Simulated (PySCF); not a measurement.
Gas-phase reaction: CrO₂F₂ + F₂O = CrO₃ + 4 F

Method: PySCF energies plus ideal-gas RRHO corrections (1 bar). S°(298 K) at PBE0/def2-TZVP differs from the NASA 1993 table for CrO₃ (+11 J/mol/K); whether the harmonic model or the table's entry is off was not settled. † marks an energy on the PBE0/def2-TZVP geometry and frequencies; other levels use their own. MP2 and CCSD(T) freeze the core. Open shells (unrestricted): F (multiplicity 2, electronic degeneracy 6); the rest are closed-shell singlets. Spin-orbit splitting is ignored; it lowers the true energy and changes the entropy of F. MP2 isn't extrapolated to the basis-set limit; its ΔH°(298 K) is 813.1 kJ in def2-SVP and 857.0 kJ in def2-TZVPP. CCSD(T) isn't extrapolated to the basis-set limit; its ΔH°(298 K) is 710.1 kJ in def2-SVP and 794.8 kJ in def2-TZVPP. The harmonic model lacks anharmonicity and excited electronic states, which grow with temperature; levels with a mode under 35 cm⁻¹ are left out. Strong static correlation: CrO₃. Warning, large T1 diagnostic: CrO₂F₂, CrO₃ (CCSD(T)/def2-SVP†).

```
level               ΔE electronic, kJ  ΔH°(298 K), kJ  ΔS°(298 K), J/K  ΔG°(1200 K), kJ
------------------  -----------------  --------------  ---------------  ---------------
CCSD(T)/def2-SVP†                 721             710              371              255
M06-2X/def2-TZVP†                 841             830              371              376
MP2/def2-SVP†                     824             813              371              358
MP2/def2-TZVPP†                   868             857              371              402
PBE/def2-SVP                     1019            1010              366              563
PBE/def2-TZVP†                    994             983              371              528
PBE0/def2-QZVP†                   857             847              371              392
PBE0/def2-SVP†                    846             835              371              380
PBE0/def2-TZVP                    850             839              371              384
ωB97M-V/def2-TZVP†                869             858              371              403
ωB97X-V/def2-TZVP†                874             863              371              409
```
ΔH° is lowest at CCSD(T)/def2-SVP† and highest at PBE/def2-SVP. No reference value is set beside these.
